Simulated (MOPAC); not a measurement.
Input file for MOPAC: PM6 on C3H9N (SMILES CCCN).

```
PM6 1SCF PRECISE CHARGE=0 THREADS=1
C3H9N

C     -1.74480315 1     0.11749525 1     0.26686687 1
C     -0.44657760 1    -0.09421042 1    -0.50583741 1
C      0.79259877 1     0.15436772 1     0.34387084 1
N      2.01125091 1    -0.02575638 1    -0.44714525 1
H     -1.80872453 1    -0.55225887 1     1.12792476 1
H     -2.61611068 1    -0.06845518 1    -0.36303330 1
H     -1.81774115 1     1.14215885 1     0.63946893 1
H     -0.41275961 1    -1.11900904 1    -0.89263288 1
H     -0.40839308 1     0.56539586 1    -1.37627059 1
H      0.74818253 1    -0.49028632 1     1.23575161 1
H      0.77893431 1     1.18713011 1     0.70443813 1
H      2.83538963 1     0.17015188 1     0.10840889 1
H      2.08875368 1    -0.98672344 1    -0.76182690 1
```

The log:

```
*******************************************************************************
 **                                                                           **
 **                              MOPAC v23.2.5                                **
 **                                                                           **
 *******************************************************************************
 ** MOPAC's Digital Object Identifier: https://doi.org/10.5281/zenodo.6511958 **
 **                                                                           **
 ** Please cite the open-source release paper for use of this MOPAC version:  **
 ** J. E. Moussa and J. J. P. Stewart (2026)                                  **
 ** MOPAC: An open-source semiempirical molecular orbital program             **
 ** J. Open Source Softw., 11(119), 8025, https://doi.org/10.21105/joss.08025 **
 *******************************************************************************

                              PM6 CALCULATION RESULTS

 *******************************************************************************
 *  PM6        - The PM6 Hamiltonian to be used
 *
 *
 *
 *                 CHARGE ON SYSTEM = 0
 *
 *
 *
 *  PRECISE    - TIGHTER CRITERIA TO BE USED
 *  1SCF       - DO 1 SCF AND THEN STOP
 *  THREADS=1  - MULTI-THREADING NOT USED
 *  T=         - A TIME OF 172800.0 SECONDS REQUESTED
 *  DUMP=N     - RESTART FILE WRITTEN EVERY 7200.0 SECONDS REQUESTED
 *******************************************************************************
PM6 1SCF PRECISE CHARGE=0 THREADS=1
 C3H9N

   ATOM   CHEMICAL          X               Y               Z
  NUMBER   SYMBOL      (ANGSTROMS)     (ANGSTROMS)     (ANGSTROMS)

     1       C         -1.74480315  *   0.11749525  *   0.26686687  *
     2       C         -0.44657760  *  -0.09421042  *  -0.50583741  *
     3       C          0.79259877  *   0.15436772  *   0.34387084  *
     4       N          2.01125091  *  -0.02575638  *  -0.44714525  *
     5       H         -1.80872453  *  -0.55225887  *   1.12792476  *
     6       H         -2.61611068  *  -0.06845518  *  -0.36303330  *
     7       H         -1.81774115  *   1.14215885  *   0.63946893  *
     8       H         -0.41275961  *  -1.11900904  *  -0.89263288  *
     9       H         -0.40839308  *   0.56539586  *  -1.37627059  *
    10       H          0.74818253  *  -0.49028632  *   1.23575161  *
    11       H          0.77893431  *   1.18713011  *   0.70443813  *
    12       H          2.83538963  *   0.17015188  *   0.10840889  *
    13       H          2.08875368  *  -0.98672344  *  -0.76182690  *



          CARTESIAN COORDINATES

    NO.       ATOM           X           Y           Z

     1         C         -1.7448      0.1175      0.2669
     2         C         -0.4466     -0.0942     -0.5058
     3         C          0.7926      0.1544      0.3439
     4         N          2.0113     -0.0258     -0.4471
     5         H         -1.8087     -0.5523      1.1279
     6         H         -2.6161     -0.0685     -0.3630
     7         H         -1.8177      1.1422      0.6395
     8         H         -0.4128     -1.1190     -0.8926
     9         H         -0.4084      0.5654     -1.3763
    10         H          0.7482     -0.4903      1.2358
    11         H          0.7789      1.1871      0.7044
    12         H          2.8354      0.1702      0.1084
    13         H          2.0888     -0.9867     -0.7618

 General Reference for PM6:
 "Optimization of Parameters for Semiempirical Methods V: Modification of NDDO Approximations
 and Application to 70 Elements", J. J. P. Stewart, J. Mol. Mod., 13, 1173-1213 (2007)
 URL: https://link.springer.com/article/10.1007/s00894-007-0233-4

           Empirical Formula: C3 H9 N  =    13 atoms



      MOLECULAR POINT GROUP   :   C1


      RHF CALCULATION, NO. OF DOUBLY OCCUPIED LEVELS = 13


 -------------------------------------------------------------------------------
 PM6 1SCF PRECISE CHARGE=0 THREADS=1
 C3H9N



     1SCF WAS SPECIFIED, SO BFGS WAS NOT USED
     SCF FIELD WAS ACHIEVED


                              PM6 CALCULATION
                                                       MOPAC v23.2.5 Linux




          FINAL HEAT OF FORMATION =        -12.37046 KCAL/MOL =     -51.75800 KJ/MOL


          COSMO AREA              =        111.10 SQUARE ANGSTROMS
          COSMO VOLUME            =         94.83 CUBIC ANGSTROMS

          IONIZATION POTENTIAL    =          9.306203 EV
          HOMO LUMO ENERGIES (EV) =         -9.306  3.484
          NO. OF FILLED LEVELS    =         13
          MOLECULAR WEIGHT        =         59.1108         POINT GROUP:  C1

          MOLECULAR DIMENSIONS (Angstroms)

            Atom       Atom       Distance
            H    12    H     6     5.47705
            H     7    H    13     2.87254
            H     9    H     5     2.72868


          SCF CALCULATIONS        =          1





   ATOM   CHEMICAL          X               Y               Z
  NUMBER   SYMBOL      (ANGSTROMS)     (ANGSTROMS)     (ANGSTROMS)

     1       C         -1.74480315  *   0.11749525  *   0.26686687  *
     2       C         -0.44657760  *  -0.09421042  *  -0.50583741  *
     3       C          0.79259877  *   0.15436772  *   0.34387084  *
     4       N          2.01125091  *  -0.02575638  *  -0.44714525  *
     5       H         -1.80872453  *  -0.55225887  *   1.12792476  *
     6       H         -2.61611068  *  -0.06845518  *  -0.36303330  *
     7       H         -1.81774115  *   1.14215885  *   0.63946893  *
     8       H         -0.41275961  *  -1.11900904  *  -0.89263288  *
     9       H         -0.40839308  *   0.56539586  *  -1.37627059  *
    10       H          0.74818253  *  -0.49028632  *   1.23575161  *
    11       H          0.77893431  *   1.18713011  *   0.70443813  *
    12       H          2.83538963  *   0.17015188  *   0.10840889  *
    13       H          2.08875368  *  -0.98672344  *  -0.76182690  *

                             CARTESIAN COORDINATES

   1    C       -1.744803150     0.117495250     0.266866870
   2    C       -0.446577600    -0.094210420    -0.505837410
   3    C        0.792598770     0.154367720     0.343870840
   4    N        2.011250910    -0.025756380    -0.447145250
   5    H       -1.808724530    -0.552258870     1.127924760
   6    H       -2.616110680    -0.068455180    -0.363033300
   7    H       -1.817741150     1.142158850     0.639468930
   8    H       -0.412759610    -1.119009040    -0.892632880
   9    H       -0.408393080     0.565395860    -1.376270590
  10    H        0.748182530    -0.490286320     1.235751610
  11    H        0.778934310     1.187130110     0.704438130
  12    H        2.835389630     0.170151880     0.108408890
  13    H        2.088753680    -0.986723440    -0.761826900


           Empirical Formula: C3 H9 N  =    13 atoms



      MOLECULAR POINT GROUP   :   C1


                  EIGENVALUES
 -31.25699 -27.53247 -23.28560 -20.64987 -16.90060 -16.09003 -15.35165 -14.13932
 -13.18244 -12.67081 -11.93927 -11.53802  -9.30620   3.48410   4.19944   4.57366
   5.37489   5.75373   5.89106   6.08377   6.20384   6.37587   6.76527   6.85783
   7.04228


              NET ATOMIC CHARGES AND DIPOLE CONTRIBUTIONS

  ATOM NO.   TYPE          CHARGE      No. of ELECS.   s-Pop       p-Pop
    1          C          -0.463136        4.4631     1.08043     3.38270
    2          C          -0.233062        4.2331     1.07667     3.15639
    3          C          -0.148627        4.1486     1.07927     3.06936
    4          N          -0.518896        5.5189     1.59316     3.92573
    5          H           0.145398        0.8546     0.85460
    6          H           0.148870        0.8511     0.85113
    7          H           0.148645        0.8514     0.85135
    8          H           0.127678        0.8723     0.87232
    9          H           0.147016        0.8530     0.85298
   10          H           0.102088        0.8979     0.89791
   11          H           0.138196        0.8618     0.86180
   12          H           0.204697        0.7953     0.79530
   13          H           0.201134        0.7989     0.79887
 DIPOLE           X         Y         Z       TOTAL
 POINT-CHG.    -0.481    -0.346     0.751     0.957
 HYBRID         0.258    -0.753     0.800     1.128
 SUM           -0.223    -1.099     1.551     1.914


          ATOMIC ORBITAL ELECTRON POPULATIONS

     Atom    s        px        py        pz
    1  C   1.08043   1.07342   1.17009   1.13919
    2  C   1.07667   0.94939   1.14509   1.06191
    3  C   1.07927   0.92458   1.13553   1.00925
    4  N   1.59316   1.10553   1.36516   1.45504
    5  H   0.85460
    6  H   0.85113
    7  H   0.85135
    8  H   0.87232
    9  H   0.85298
   10  H   0.89791
   11  H   0.86180
   12  H   0.79530
   13  H   0.79887

 **********************
 *                    *
 * JOB ENDED NORMALLY *
 *                    *
 **********************




 == MOPAC DONE ==
```

The run finished.

Cost: very roughly 0.020 core-seconds.
